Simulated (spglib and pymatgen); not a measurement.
## CsTb₂Ag₃Se₅ in Cmcm

```cif
data_Ag12Cs4Se20Tb8
_chemical_formula_sum 'Cs4 Tb8 Ag12 Se20'
_space_group_name_H-M_alt 'Cmcm'
_space_group_IT_number 63
_space_group_name_Hall '-C 2c 2'
_cell_length_a 4.32958
_cell_length_b 15.65970
_cell_length_c 17.63785
_cell_angle_alpha 90.000
_cell_angle_beta 90.000
_cell_angle_gamma 90.000
loop_
_atom_site_label
_atom_site_type_symbol
_atom_site_symmetry_multiplicity
_atom_site_Wyckoff_symbol
_atom_site_fract_x
_atom_site_fract_y
_atom_site_fract_z
_atom_site_occupancy
Cs1 Cs 4 c 0.00000 0.43832 0.25000 1
Tb1 Tb 8 f 0.00000 0.69278 0.09508 1
Ag1 Ag 4 c 0.00000 0.15643 0.25000 1
Ag2 Ag 8 f 0.00000 0.08290 0.54172 1
Se1 Se 8 f 0.00000 0.06930 0.11582 1
Se2 Se 4 c 0.00000 0.24743 0.75000 1
Se3 Se 8 f 0.00000 0.31840 0.06958 1
```

### Question
Decompose the zone-centre vibrations into irreducible representations and say which are IR or Raman active.

### Answer
Point group mmm, 22 atoms in the primitive cell, 66 modes. Γ = 11Ag + 7B1g + 4B2g + 11B3g + 4Au + 11B1u + 11B2u + 7B3u. Acoustic: B1u + B2u + B3u. IR active: 10B1u + 10B2u + 6B3u. Raman active: 11Ag + 7B1g + 4B2g + 11B3g. Silent: 4Au. (Labels as in phonopy's character tables, standard setting.)

The structure is the DFT-relaxed one (GGA, GGA+U or r2SCAN) of Materials Project entry mp-542164. Analysis: spglib and pymatgen, 0.01 Å.
